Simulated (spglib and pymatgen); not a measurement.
```cif
data_Mn4O12Ti4
_chemical_formula_sum 'Ti4 Mn4 O12'
_space_group_name_H-M_alt 'Pnma'
_space_group_IT_number 62
_space_group_name_Hall '-P 2ac 2n'
_cell_length_a 5.39843
_cell_length_b 7.56135
_cell_length_c 5.20590
_cell_angle_alpha 90.000
_cell_angle_beta 90.000
_cell_angle_gamma 90.000
loop_
_atom_site_label
_atom_site_type_symbol
_atom_site_symmetry_multiplicity
_atom_site_Wyckoff_symbol
_atom_site_fract_x
_atom_site_fract_y
_atom_site_fract_z
_atom_site_occupancy
Ti1 Ti 4 a 0.00000 0.00000 0.00000 1
Mn1 Mn 4 c 0.44760 0.25000 0.01230 1
O1 O 4 c 0.04360 0.25000 0.88830 1
O2 O 8 d 0.19460 0.05860 0.30950 1
```

Problem. Which lines does a powder of this crystal give with Ag Kα radiation (λ = 0.560885 Å)?

Solution. Simulated powder pattern, Ag Kα, λ = 0.560885 Å (kinematic, ideal powder, no thermal factors, no anomalous dispersion; the 30 strongest lines at most, above 1 %, up to 2θ = 30°):

```tsv
2θ (°)	d (Å)	I/Imax (%)	hkl
9.58	3.358	7.7	(111)
11.93	2.699	23	(200)
12.10	2.661	100	(121)
12.37	2.603	21	(002)
13.74	2.345	2.5	(102)
14.20	2.269	4.9	(031)
14.39	2.239	5.9	(112)
14.67	2.197	3.4	(220)
15.03	2.144	3.0	(022)
15.41	2.091	6.8	(131)
15.93	2.024	3.0	(221)
17.06	1.890	19	(040)
17.22	1.874	31	(202)
17.51	1.842	4.6	(230)
17.74	1.819	6.6	(212)
19.46	1.659	11	(311)
20.83	1.551	16	(321)
20.87	1.548	14	(240)
21.13	1.530	14	(042)
21.35	1.514	32	(123)
22.95	1.410	5.0	(331)
23.99	1.350	2.2	(400)
24.33	1.331	14	(242)
24.37	1.329	2.2	(410)
24.89	1.301	3.0	(004)
27.16	1.194	9.3	(161)
27.35	1.186	4.7	(323)
27.68	1.172	3.1	(204)
28.74	1.130	3.0	(351)
29.02	1.119	2.2	(333)
```

Coordinates from mp-556925 of the Materials Project (computed, not measured). By spglib and pymatgen, symprec 0.01 Å.
